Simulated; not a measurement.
# Stack of HfSi2P4 under Y2NO2 MXene, upper layer turned by 180° in a perpendicular field

Aim: how the stack of HfSi2P4 under Y2NO2 MXene, upper layer turned by 180° screens a field along its normal, and what the field does to its bands. A positive field points along +c.

Main program and level: unnamed code; plane-wave DFT, PBE-D3(BJ), built-in PAW.

## (1) Starting point

The cell holds 12 atoms: 4 P, 2 Si, 1 Hf, 2 O, 2 Y and 1 N. Its edges and angles: a = 3.443 Å, b = 3.443 Å, c = 65.571 Å, α = 90.0°, β = 90.0°, γ = 120.0°. Regions: layer 1: HfSi2P4, 7 atoms (4 P, 2 Si and 1 Hf); layer 2: Y2NO2 MXene, 5 atoms (2 O, 2 Y and 1 N). Vacuum lies along c.

Coordinates:

```cif
data_structure
_symmetry_space_group_name_H-M 'P 1'
_symmetry_Int_Tables_number 1
_cell_length_a 3.4431
_cell_length_b 3.4431
_cell_length_c 65.5708
_cell_angle_alpha 90.000
_cell_angle_beta 90.000
_cell_angle_gamma 120.000
_cell_volume 673.21
loop_
_atom_site_label
_atom_site_type_symbol
_atom_site_fract_x
_atom_site_fract_y
_atom_site_fract_z
_atom_site_occupancy
P1 P 0.00000 0.00000 0.36830 1
Si2 Si 0.33333 0.66667 0.37813 1
P3 P 0.33333 0.66667 0.41031 1
Hf4 Hf 0.00000 0.00000 0.43607 1
P5 P 0.33333 0.66667 0.46184 1
Si6 Si 0.33333 0.66667 0.49402 1
P7 P 0.00000 0.00000 0.50384 1
O8 O 0.00000 0.00000 0.55036 1
Y9 Y 0.66667 0.33333 0.57053 1
N10 N 0.33333 0.66667 0.59103 1
Y11 Y 0.00000 0.00000 0.61152 1
O12 O 0.66667 0.33333 0.63170 1
```

## (2) Relaxation

The starting cell is a guess, so the in-plane lattice and the atoms are relaxed first, with the slab cut off from its images along the normal.

Contents of input.yaml:

```yaml
crystal:
  lattice:
    - [3.44313, 0.0, 0.0]
    - [-1.721565, 2.9818380485, 0.0]
    - [0.0, 0.0, 65.5708386472]
  atoms:
    - { symbol: P, position: [0.0, 0.0, 0.3683039671] }
    - { symbol: Si, position: [0.3333333333, 0.6666666667, 0.3781320821] }
    - { symbol: P, position: [0.3333333333, 0.6666666667, 0.4103110208] }
    - { symbol: Hf, position: [0.0, 0.0, 0.4360744062] }
    - { symbol: P, position: [0.3333333333, 0.6666666667, 0.4618377916] }
    - { symbol: Si, position: [0.3333333333, 0.6666666667, 0.4940167304] }
    - { symbol: P, position: [0.0, 0.0, 0.5038448453] }
    - { symbol: O, position: [0.0, 0.0, 0.550359425] }
    - { symbol: "Y", position: [0.6666666667, 0.3333333333, 0.5705305159], spin: 1.0 }
    - { symbol: "N", position: [0.3333333333, 0.6666666667, 0.5910277289] }
    - { symbol: "Y", position: [0.0, 0.0, 0.6115249419], spin: 1.0 }
    - { symbol: O, position: [0.6666666667, 0.3333333333, 0.6316960329] }
  periodic: [true, true, false]
magnetization:
  spin_polarized: true
kpoints:
  mp_grid: { grid: [12, 12, 1] }
hamiltonian:
  xc: pbe
  dispersion: d3bj
scf:
  occupations: { method: fermi_dirac, width: 0.05 }
  convergence: { dr2_threshold: 1.0e-09 }
relax:
  f_tol: 0.004
  max_steps: 90
  cell: {}
output:
  write_potential: true
  write_density: true
  volumetric_format: npy
```

Launch:

```
$ dft run input.yaml --threads 4 --pin off --max-ram 12288MiB --backend cpu --events-out ev --progress --plain --runs-dir out
```

Numbers of over 12 decimals in the logs are rounded to 6 here.

What it wrote:

```text
Warning: relax.cell: scf.convergence.dr2_threshold = 1e-9 eV is looser than the 1.61355680189e-10 eV advised for a relaxation that steers and ends on the stress (1e-10 eV for each atom of the cell: 12, times the square of relax.cell.stress_2d_tol = 0.05 N/m over 27.3 Å (the atoms' height at the walk's start and 5 Å past either face), 1.833e-2 GPa, over a crystal's default 0.05). What an SCF threshold leaves in a stress goes as its square root, and in the free energy as the threshold itself, and one threshold admits the most on a small cell: [figures from the program's tests cut] Set scf.convergence.dr2_threshold to 1.61355680189e-10 eV or tighter. [rest of the remark cut]
Engine: dft, x86_64-unknown-linux-gnu
Pseudopotentials: kind: paw
Pseudopotential: P, paw, valence charge 5, recommended cutoff 420 eV (normal), P.paw
Pseudopotential: Si, paw, valence charge 4, recommended cutoff 420 eV (normal), Si.paw
Pseudopotential: Hf, paw, valence charge 26, recommended cutoff 420 eV (normal), Hf.paw
Pseudopotential: O, paw, valence charge 6, recommended cutoff 420 eV (normal), O.paw
Pseudopotential: Y, paw, valence charge 11, recommended cutoff 420 eV (normal), Y.paw
Pseudopotential: N, paw, valence charge 5, recommended cutoff 420 eV (normal), N.paw
Functional definition: PBE
  parameter kappa = 0.804
  parameter beta = 0.066725
  exchange = pbe_x(kappa = kappa, mu = beta*pi^2/3)
  correlation = pbe_c(beta = beta)
Crystal: 12 atoms, lattice volume = 673.206 Å³
Basis set: ecut = 420 eV, 13083 PW (Γ), exchange–correlation on 48×48×900 points (8 copies of the dense FFT grid, shifted against one another)
Bands: 60, of which v1, the nominal top of the filled ones, is band 47 counted from 1 (46 counted from 0)
Symmetry: 6 space group operations
Space group: P3m1 (ITA 156), of the structure as read, at distance tolerance 8.8e-5 Å
Magnetic group: BNS 156.49 (UNI 1279), of the structure as read, at distance tolerance 8.8e-5 Å
k-points: 19 of 144 (time reversal used)
Non-local potential: P, projectors of the file, l = 0: 2, l = 1: 2, l = 2: 2
Non-local potential: Si, projectors of the file, l = 0: 2, l = 1: 2, l = 2: 2
Non-local potential: Hf, projectors of the file, l = 0: 3, l = 1: 2, l = 2: 2, l = 3: 3
Non-local potential: O, projectors of the file, l = 0: 2, l = 1: 2, l = 2: 1
Non-local potential: Y, projectors of the file, l = 0: 3, l = 1: 2, l = 2: 2, l = 3: 1
Non-local potential: N, projectors of the file, l = 0: 2, l = 1: 2, l = 2: 1
PAW form: soft (Blöchl's): semilocal exchange-correlation on the pseudo side does not see the compensation charge
PAW one-centre angular grid: P, 110 points (default); XC on 64 Gauss nodes
PAW one-centre angular grid: Si, 110 points (default); XC on 64 Gauss nodes
PAW one-centre angular grid: Hf, 590 points (default); XC on 64 Gauss nodes
PAW one-centre angular grid: O, 110 points (default); XC on 64 Gauss nodes
PAW one-centre angular grid: Y, 590 points (default); XC on 64 Gauss nodes
PAW one-centre angular grid: N, 110 points (default); XC on 64 Gauss nodes
Starting moments: Σ|m| = 2 μB on 2 of 12 sites
Initial wavefunctions: pseudopotential atomic-orbital guess
Functional: x = pbe(κ = 0.804, μ = 0.219515), c = pbe(β = 0.066725)
SCF iter   1: F=—  HF=-29249.857926 eV  |F-HF|=—  |Δ(HF+E_count)|=         —  Δρ=3.10e-2 (↑3.00e-2 ↓3.10e-2)  dr2=1.35e2  dr2_m=1.54e-1  M=0.340 μB ∫|m|=0.540 μB  β_m=0.30  ethr=3.10e-3  ⟨swp⟩=13.3  Hψ=16934  notcnv=0  defer=35
Mixer restart at iter 1: flushing history
preconditioner: auto → LDOS  [metal: Δε(μ)=0.053 eV  Ē_g=12.669 eV  σ=0.050 eV  W_gap=0.25  n_scr=40 (ndim 8)  ℏωp=12.8 eV  f_vac=0.680  D(μ)=6.28/eV (n_scr^D=26)]
spin=Collinear: LDOS preconditioning applied to the charge; magnetization (m = ρ↑ − ρ↓) channel mixes plain (no charge-response kernel on spin).
SCF iter   2: F=—  HF=-29242.254190 eV  |F-HF|=—  |Δ(HF+E_count)|=    7.60e0  Δρ=1.31e-2 (↑1.20e-2 ↓1.31e-2)  dr2=5.73e1  dr2_m=1.13e-1  M=0.007 μB ∫|m|=0.355 μB  β_m=0.39  ethr=3.10e-3  ⟨swp⟩=4.3  Hψ=5393  notcnv=0  defer=202
SCF iter   3: F=—  HF=-29273.403331 eV  |F-HF|=—  |Δ(HF+E_count)|=    3.11e1  Δρ=5.85e-2 (↑5.66e-2 ↓5.85e-2)  dr2=4.50e3  dr2_m=5.74e-2  M=0.407 μB ∫|m|=0.436 μB  β_m=0.22  ethr=3.10e-3  ⟨swp⟩=7.6  Hψ=6644  notcnv=0  defer=224  recentre
SCF iter   4: F=—  HF=-29240.684287 eV  |F-HF|=—  |Δ(HF+E_count)|=    3.27e1  Δρ=8.35e-3 (↑7.46e-3 ↓8.35e-3)  dr2=4.64e1  dr2_m=4.55e-2  M=0.010 μB ∫|m|=0.284 μB  β_m=0.34  ethr=3.10e-3  ⟨swp⟩=4.2  Hψ=5152  notcnv=0  defer=98
SCF iter   5: F=—  HF=-29240.994663 eV  |F-HF|=—  |Δ(HF+E_count)|=   3.10e-1  Δρ=1.44e-2 (↑1.44e-2 ↓1.32e-2)  dr2=2.26e2  dr2_m=5.21e-3  M=-0.107 μB ∫|m|=0.208 μB  β_m=0.45  ethr=3.10e-3  ⟨swp⟩=2.7  Hψ=3475  notcnv=0  defer=172  recentre
SCF iter   6: F=—  HF=-29240.308259 eV  |F-HF|=—  |Δ(HF+E_count)|=   6.86e-1  Δρ=3.81e-3 (↑3.81e-3 ↓3.61e-3)  dr2=2.04e0  dr2_m=1.85e-3  M=-0.164 μB ∫|m|=0.224 μB  β_m=0.48  ethr=3.10e-3  ⟨swp⟩=4.1  Hψ=3253  notcnv=0  defer=187
SCF iter   7: F=—  HF=-29240.347058 eV  |F-HF|=—  |Δ(HF+E_count)|=         —  Δρ=4.17e-3 (↑4.17e-3 ↓2.30e-3)  dr2=1.28e1  dr2_m=9.01e-3  M=-0.232 μB ∫|m|=0.281 μB  β_m=0.48  ethr=2.19e-3  ⟨swp⟩=1.6  Hψ=2405  notcnv=0  defer=185
SCF iter   8: F=—  HF=-29240.313898 eV  |F-HF|=—  |Δ(HF+E_count)|=   3.32e-2  Δρ=2.47e-3 (↑2.47e-3 ↓1.18e-3)  dr2=2.05e0  dr2_m=9.72e-3  M=-0.332 μB ∫|m|=0.368 μB  β_m=0.70  ethr=2.19e-3  ⟨swp⟩=1.2  Hψ=2362  notcnv=0  defer=182
SCF iter   9: F=—  HF=-29240.344055 eV  |F-HF|=—  |Δ(HF+E_count)|=   3.02e-2  Δρ=2.26e-3 (↑2.26e-3 ↓2.01e-3)  dr2=4.71e0  dr2_m=2.23e-3  M=-0.398 μB ∫|m|=0.448 μB  β_m=0.70  ethr=2.19e-3  ⟨swp⟩=1.6  Hψ=2736  notcnv=0  defer=172  recentre
SCF iter  10: F=—  HF=-29240.325830 eV  |F-HF|=—  |Δ(HF+E_count)|=   1.82e-2  Δρ=1.68e-3 (↑1.25e-3 ↓1.68e-3)  dr2=8.95e-1  dr2_m=2.49e-3  M=-0.426 μB ∫|m|=0.470 μB  β_m=0.74  ethr=2.19e-3  ⟨swp⟩=1.2  Hψ=2378  notcnv=0  defer=169
SCF iter  11: F=—  HF=-29240.324455 eV  |F-HF|=—  |Δ(HF+E_count)|=   1.37e-3  Δρ=1.70e-3 (↑7.96e-4 ↓1.70e-3)  dr2=5.52e-1  dr2_m=3.81e-3  M=-0.512 μB ∫|m|=0.556 μB  β_m=0.83  ethr=9.62e-4  ⟨swp⟩=1.2  Hψ=2416  notcnv=0  defer=173
SCF iter  12: F=—  HF=-29240.330476 eV  |F-HF|=—  |Δ(HF+E_count)|=   6.02e-3  Δρ=1.69e-3 (↑9.86e-4 ↓1.69e-3)  dr2=2.94e-1  dr2_m=4.67e-3  M=-0.678 μB ∫|m|=0.728 μB  β_m=0.10  ethr=5.94e-4  ⟨swp⟩=1.2  Hψ=2306  notcnv=0  defer=182
[...]
relax step  10: F+E_penalty+E_count = -29244.27992753 eV  Δ(F+E_penalty+E_count) = +6.074e-6 eV  max|allowed force component| = 4.951e-3 eV/Å  Δτ_max = 0.0019 Å  P = +0.001 N/m  Ω = 716.203 Å³  energy of the carried Pulay correction = -4.394e-4 eV  fix = [c, alpha, beta]  reactions: c +0.000 N/m  (9 SCF iters, accepted)
relax step  11: F+E_penalty+E_count = -29244.27993029 eV  Δ(F+E_penalty+E_count) = -2.755e-6 eV  max|allowed force component| = 2.233e-4 eV/Å  Δτ_max = 0.0004 Å  P = -0.000 N/m  Ω = 716.200 Å³  energy of the carried Pulay correction = -4.385e-4 eV  fix = [c, alpha, beta]  reactions: c -0.000 N/m  (7 SCF iters, accepted)
iter 1 solved again at ethr=2.79e-7 eV; its pass at ethr=3.10e-3 eV (dr2=2.59e-4 eV) is discarded
SCF iter   1: F=—  HF=-29244.280008 eV  |F-HF|=—  |Δ(HF+E_count)|=         —  Δρ=6.01e-6 (↑6.01e-6 ↓5.67e-6)  dr2=3.39e-6  dr2_m=9.52e-9  M=-0.930 μB ∫|m|=0.992 μB  β_m=0.65  ethr=2.79e-7  ⟨swp⟩=6.4  Hψ=28606  notcnv=0
preconditioner: auto → LDOS  [metal: Δε(μ)=0.025 eV  Ē_g=12.139 eV  σ=0.050 eV  W_gap=0.13  n_scr=38 (ndim 8)  ℏωp=12.5 eV  f_vac=0.683  D(μ)=4.48/eV (n_scr^D=22)]
spin=Collinear: LDOS preconditioning applied to the charge; magnetization (m = ρ↑ − ρ↓) channel mixes plain (no charge-response kernel on spin).
SCF iter   2: F=—  HF=-29244.280295 eV  |F-HF|=—  |Δ(HF+E_count)|=   2.86e-4  Δρ=2.08e-6 (↑1.79e-6 ↓2.08e-6)  dr2=1.52e-7  dr2_m=8.55e-10  M=-0.930 μB ∫|m|=0.992 μB  β_m=0.48  ethr=3.65e-9  ⟨swp⟩=2.9  Hψ=5078  notcnv=0
SCF iter   3: F=—  HF=-29244.280337 eV  |F-HF|=—  |Δ(HF+E_count)|=   4.27e-5  Δρ=1.02e-6 (↑8.26e-7 ↓1.02e-6)  dr2=9.72e-9  dr2_m=1.64e-9  M=-0.930 μB ∫|m|=0.992 μB  β_m=0.47  ethr=1.64e-10  ⟨swp⟩=3.3  Hψ=4491  notcnv=0
SCF iter   4: F=—  HF=-29244.280349 eV  |F-HF|=—  |Δ(HF+E_count)|=   1.20e-5  Δρ=5.23e-7 (↑3.80e-7 ↓5.23e-7)  dr2=4.86e-9  dr2_m=2.51e-10  M=-0.930 μB ∫|m|=0.992 μB  β_m=0.53  ethr=1.05e-11  ⟨swp⟩=3.5  Hψ=4617  notcnv=0
SCF iter   5: F=-29244.280356 eV  HF=-29244.280355 eV  |F-HF|=2.60e-7  |Δ(HF+E_count)|=   6.11e-6  Δρ=1.10e-7 (↑1.10e-7 ↓1.10e-7)  dr2=5.53e-10  dr2_m=3.75e-11  M=-0.930 μB ∫|m|=0.992 μB  ethr=1.08e-12  ⟨swp⟩=19.5  Hψ=22144  notcnv=0
SCF 12 converged in 5 iterations: F = -29244.280356 eV  dr2 = 5.53e-10
relax step  12: F+E_penalty+E_count = -29244.28035571 eV  Δ(F+E_penalty+E_count) = -4.254e-4 eV  max|allowed force component| = 2.227e-4 eV/Å  Δτ_max = 0.0000 Å  P = +0.003 N/m  Ω = 716.200 Å³  fix = [c, alpha, beta]  reactions: c +0.000 N/m  stress off target by 2.95e-3 N/m on what of the cell is left free  SCF on the basis re-selected at this cell (its energy is not comparable with the rows above)  (5 SCF iters)
basis re-selected at this cell: Δ(F+E_penalty+E_count) = -4.254e-4 eV, ΔP = +0.003 N/m vs the last step (what re-selecting the basis moved, of the pressure what is left beyond the Pulay correction that the steps carried, after the strain that the cell walked since its last selection, with what the two solves' SCF thresholds leave and, on support functions, any second-order correction that the steps lacked; it is no m [...]
WARN: The output density's exchange-correlation potential varies sharply where the density is thin. Do not read a vacuum level from v_tot or v_xc, or from such a field of the output density. On a cell that repeats whose density bears no net charge and no dipole along the vacuum's axis use v_es (v_loc + v_h of the components); under efield.dipole_correction with no amplitude use v_es + v_field, which holds any externa [...]
SCF converged after 5 iterations
Magnetization: -0.9301 μB (46.0350 up, 46.9650 down)
Absolute magnetization: 0.9924 μB (∫|ρ↑−ρ↓|, with the PAW one-centre terms)
Spin contamination: 0.0461 ħ² per cell (⟨S²⟩ above its minimum at these occupations)
Per-site moments (μB) at R_I (Å): [(-0.000291768, 0.939637), (-0.000173133, 0.918699), (-0.000252729, 0.918699), (-0.000329841, 1.058735), (-0.000466346, 0.922001), (-9.902982646525903e-5, 0.922001), (-0.00103998, 0.938915), (-0.111603, 0.904740), (-0.000150494, 0.904740), (-0.632249, 1.046405), (-0.000468548, 0.900100), (-0.108462, 0.900100)]
Free energy (F): -29244.280356 eV
Harris-Foulkes:  -29244.280355 eV  (|F-HF|=2.60e-7)
Internal energy: -29244.243723 eV  (E = F + TS)
E sigma→0 (E₀):  -29244.262039 eV
Entropy (-TS):   -0.036633 eV (-3.053 meV/atom)
Fermi energy:    -5.876361 eV
--- Per-component energies (eV) ---
  E_band       = -1687.820971
  E_kinetic    = 1881.463028
  E_local      = -725151.123566  (includes V_loc(G=0)·N_el)
  E_nonlocal   = -815.372736
  E_hartree    = 361238.409045
  E_xc         = -1215.206357
  E_vxc        = -1271.254236  (∫ρ·V_xc dr)
  E_paw        = -16323.988281  (= ΣΔE_a)
  E_vpaw       = 1191.638663  (= ΣTr[D̂ρ^β])
  E_aug_tail   = 0.004984  (compensation charges beyond the density's cutoff)
  E_ewald      = 351144.865258
  E_disp       = -3.295099  (pairwise vdW)
  E_smearing   = -0.036633  (= −TS)
  E_closure    = -0.000000  (closes the sum)
  Σ components = -29244.280356   (vs F -29244.280356, Δ=0.00e0)
--- Forces (eV/Å), atoms counted from 1 ---
  atom   1  P      0.00000000    -0.00000000    -0.00000954
  atom   2  Si    -0.00000000     0.00000000     0.00017935
  atom   3  P      0.00000000    -0.00000000    -0.00001907
  atom   4  Hf     0.00000000    -0.00000000    -0.00022280
  atom   5  P      0.00000000    -0.00000000     0.00006547
  atom   6  Si    -0.00000000     0.00000000     0.00012489
  atom   7  P      0.00000000    -0.00000000     0.00006776
  atom   8  O     -0.00000000     0.00000000     0.00012936
  atom   9  Y      0.00000000    -0.00000000    -0.00008127
  atom  10  N     -0.00000000     0.00000000    -0.00016006
  atom  11  Y     -0.00000000     0.00000000    -0.00009483
  atom  12  O      0.00000000    -0.00000000     0.00002004
  max |Σ_I F_I| component: 7.15e-7 eV/Å
--- 2D stress c σ (N/m, compression-positive) ---
        0.002946       0.000000      -0.000000
        0.000000       0.002946      -0.000000
       -0.000000      -0.000000       0.000000
  P = ½ c Tr σ = 0.0029 N/m
--- Band table (eV; the first three rows and the last of 38) ---
  k-point 0 ↑: bands = [... 43 lower, -5.7140, -5.7140, -5.3142, -5.3142, -5.0034, -3.1314, -2.9768, -2.8599, ... 9 higher]
  k-point 1 ↑: bands = [... 43 lower, -5.8596, -5.6944, -5.5587, -5.3999, -4.9529, -3.1065, -3.0240, -2.6713, ... 9 higher]
  k-point 2 ↑: bands = [... 43 lower, -6.2066, -6.0862, -5.6035, -5.5100, -5.0747, -3.5051, -3.3892, -2.4080, ... 9 higher]
  k-point 18 ↓: bands = [... 43 lower, -7.1731, -6.6698, -6.5297, -6.2582, -4.4367, -3.5826, -3.5447, -2.8517, ... 9 higher]
  the weakly bound empty levels are not read free of the cell's end (no_gap_told)
--- Relaxed structure (10 steps of the walk, 10 accepted, 2 SCFs on fresh bases) ---
  F+E_penalty+E_count = -29244.28035571 eV   max|allowed force component| = 2.227e-4 eV/Å   (the final SCF, on the basis selected at the relaxed cell)
  cell:  # Å, volume = 716.2003 Å³
    - [3.551375, 0, 0]
    - [-1.775688, 3.075581, 0]
    - [0, 0, 65.5708386472]
  atoms:
    - { symbol: P, position: [-2.7387416533265964e-17, -3.3923481308708964e-17, 0.362139] }
    - { symbol: Si, position: [0.333333, 0.666667, 0.377273] }
    - { symbol: P, position: [0.333333, 0.666667, 0.411238] }
    - { symbol: Hf, position: [-1.5200678208379933e-17, -3.392348130870896e-17, 0.434901] }
    - { symbol: P, position: [0.333333, 0.666667, 0.458446] }
    - { symbol: Si, position: [0.333333, 0.666667, 0.492533] }
    - { symbol: P, position: [-3.152901353214585e-18, -3.392348130870895e-17, 0.507606] }
    - { symbol: O, position: [6.167751144096639e-18, -3.392348130870891e-17, 0.557939] }
    - { symbol: Y, position: [0.666667, 0.333333, 0.569816] }
    - { symbol: N, position: [0.333333, 0.666667, 0.592595] }
    - { symbol: Y, position: [-1.667894216786397e-18, -3.3923481308708896e-17, 0.615895] }
    - { symbol: O, position: [0.666667, 0.333333, 0.627280] }
```

Run time: 10 min. Hardware: 4 threads of Intel Xeon Platinum 8375C at 2.90GHz (Ice Lake), shared host; peak memory 2.2 GiB; 39 min of CPU time.

The steps of the relaxation:

```tsv
step	energy less that of the first step (eV)	largest force component (eV/Å)	volume (Å³)
1	0.0000	4.5332	673.21
2	-3.1272	2.0557	682.34
3	-3.8408	0.2726	694.62
4	-3.9148	0.2365	715.15
5	-3.9201	0.0467	714.58
6	-3.9202	0.0214	714.78
7	-3.9202	0.0034	714.80
8*	-3.9402	0.0032	714.80
9	-3.9400	0.0044	716.17
10	-3.9400	0.0050	716.20
11	-3.9400	0.0002	716.20
12*	-3.9404	0.0002	716.20
```

Relaxation steps marked * repeat the geometry before them on a plane-wave basis chosen anew for their cell, so energy and pressure can jump there.

Forces are held to the 6 operations that the run works with; a distortion that breaks them can't arise in this run.

```tsv
cell as run	before	after	change
a (Å)	3.443	3.551	+3.1 %
b (Å)	3.443	3.551	+3.1 %
```

The atoms that moved most (Å, along periodic axes as changes of fractional coordinates times the final cell, across vacuum about the mean position):

```tsv
atom	dx	dy	dz	length
O8	0.000	0.000	0.497	0.497
P1	0.000	0.000	-0.404	0.404
O12	0.000	0.000	-0.290	0.290
Y11	0.000	0.000	0.287	0.287
P7	0.000	0.000	0.247	0.247
P5	0.000	0.000	-0.222	0.222
N10	0.000	0.000	0.103	0.103
Si6	0.000	0.000	-0.097	0.097
```

Final coordinates:

```cif
data_structure
_symmetry_space_group_name_H-M 'P 1'
_symmetry_Int_Tables_number 1
_cell_length_a 3.5514
_cell_length_b 3.5514
_cell_length_c 65.5708
_cell_angle_alpha 90.000
_cell_angle_beta 90.000
_cell_angle_gamma 120.000
_cell_volume 716.20
loop_
_atom_site_label
_atom_site_type_symbol
_atom_site_fract_x
_atom_site_fract_y
_atom_site_fract_z
_atom_site_occupancy
P1 P 0.00000 0.00000 0.36214 1
Si2 Si 0.33333 0.66667 0.37727 1
P3 P 0.33333 0.66667 0.41124 1
Hf4 Hf 0.00000 0.00000 0.43490 1
P5 P 0.33333 0.66667 0.45845 1
Si6 Si 0.33333 0.66667 0.49253 1
P7 P 0.00000 0.00000 0.50761 1
O8 O 0.00000 0.00000 0.55794 1
Y9 Y 0.66667 0.33333 0.56982 1
N10 N 0.33333 0.66667 0.59259 1
Y11 Y 0.00000 0.00000 0.61589 1
O12 O 0.66667 0.33333 0.62728 1
```

This step gave:

- energy at zero smearing: -29244.2620 eV
- total moment: -0.9301 μB

Site moment by atom:

```tsv
atom	site moment (μB)
P1	0.000
Si2	0.000
P3	0.000
Hf4	0.000
P5	0.000
Si6	0.000
P7	-0.001
O8	-0.112
Y9	0.000
N10	-0.632
Y11	0.000
O12	-0.108
```

The lattice constant a goes from 3.443 to 3.551 Å.

(Continued in part 2 of 4.)

[Logs are printed without paths, hosts, clocks, repeated set-up lines and the standing remarks that a program may print on its own settings, such as how far it seeks lower states.]

[Hosts, paths, dates, database ids (printed as entryN), source tags and the programs' standing remarks are cut or masked in the printed files.]

[Maps of the electrostatic potential energy from the program leave out the sawtooth potential of an applied field or a dipole correction, so their vacuum need not be flat; planar profiles and work functions include it.]
